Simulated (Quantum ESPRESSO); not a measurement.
**Convergence study of the k-point mesh for CdS (P3m1, 4 atoms in the cell)**

```
CdS
1.0
    4.15242     0.00000     0.00000
   -2.07621     3.59610     0.00000
    0.00000     0.00000     6.74016
Cd S
2 2
Direct
  0.66667   0.33333   0.50742
  0.33333   0.66667   0.00000
  0.66667   0.33333   0.87700
  0.33333   0.66667   0.37700
```

Method of the run: PBEsol, GBRV 1.5 ultrasoft (PBESOL) pseudopotentials (plane waves; Quantum ESPRESSO).

Base settings: ecutwfc = 40 Ry; ecutrho = 200 Ry; occupations = smearing; smearing = fermi-dirac; degauss = 0.00147 Ry; potentials = {Cd: cd_pbesol_v1.uspp.F.UPF, S: s_pbesol_v1.4.uspp.F.UPF}; K_POINTS = automatic 3 3 2 0 0 0; conv_thr = 1e-10 Ry.

The second cell is the first with its lattice scaled by 0.98.

Only quantities that move along the ladder and can be compared are tabulated.

The count of work is k-points × plane waves × bands × iterations; it is no time. 

The starting cell has typed, rounded lattice constants, without a prior relaxation at this level. Its lattice was rescaled by up to half a per cent. One atom was moved a little off its site on purpose.

| K_POINTS | free energy less the last step's (meV/atom) | energy of the compressed cell less the first (meV/atom) | pressure (GPa) | largest difference of a force vector from the last step's (eV/Å) | count of work / last |
|---|---|---|---|---|---|
| automatic 2 2 1 0 0 0 | 197.24 | 18.49 | -0.17 | 0.162 | 0.0060 |
| automatic 2 2 2 0 0 0 | 236.17 | 27.02 | 0.71 | 0.264 | 0.013 |
| automatic 3 3 2 0 0 0 | 42.09 | 14.20 | -0.61 | 0.053 | 0.018 |
| automatic 4 4 2 0 0 0 | 9.55 | 11.42 | -0.89 | 0.016 | 0.024 |
| automatic 4 4 3 0 0 0 | 9.28 | 11.70 | -0.86 | 0.013 | 0.027 |
| automatic 5 5 3 0 0 0 | 2.72 | 11.05 | -0.92 | 0.004 | 0.036 |
| automatic 6 6 3 0 0 0 | 1.14 | 10.83 | -0.94 | 0.001 | 0.051 |
| automatic 7 7 4 0 0 0 | 0.29 | 10.81 | -0.95 | 0.000 | 0.085 |
| automatic 8 8 4 0 0 0 | 0.15 | 10.81 | -0.95 | 0.000 | 0.11 |
| automatic 9 9 5 0 0 0 | 0.06 | 10.79 | -0.95 | 0.000 | 0.15 |
| automatic 10 10 5 0 0 0 | 0.04 | 10.80 | -0.95 | 0.000 | 0.17 |
| automatic 11 11 6 0 0 0 | 0.02 | 10.80 | -0.95 | 0.000 | 0.25 |
| automatic 13 13 7 0 0 0 | 0.00 | 10.80 | -0.95 | 0.000 | 0.38 |
| automatic 16 16 9 0 0 0 | 0.00 | 10.81 | -0.95 | 0.000 | 0.71 |
| automatic 18 18 10 0 0 0 | 0.00 | 10.80 | -0.95 | 0.000 | 1.0 |

Coarsest K_POINTS that holds the energy of the compressed cell less the first within 1 meV/atom of the last step, with all finer ones: automatic 4 4 2 0 0 0, at 0.024 of the last step's count of work; the step before is off by 3.4 meV/atom.

Coarsest K_POINTS that holds the free energy within 0.5 meV/atom of the last step, with all finer ones: automatic 7 7 4 0 0 0, at 0.085 of the last step's count of work; the step before is off by 1.1 meV/atom.

Coarsest K_POINTS that holds the pressure within 1 GPa of the last step, with all finer ones: automatic 3 3 2 0 0 0, at 0.018 of the last step's count of work; the step before is off by 1.7 GPa.

The energy difference between the two cells stays within 1 meV/atom of the last step's from automatic 4 4 2 0 0 0 on, the total only from automatic 7 7 4 0 0 0 on: much of the error is common to both cells and cancels.

Two neighbours can agree and both be off: automatic 4 4 2 0 0 0 and automatic 4 4 3 0 0 0 differ by 0.27 meV/atom in the free energy, yet lie about 9.3 meV/atom from the last step.
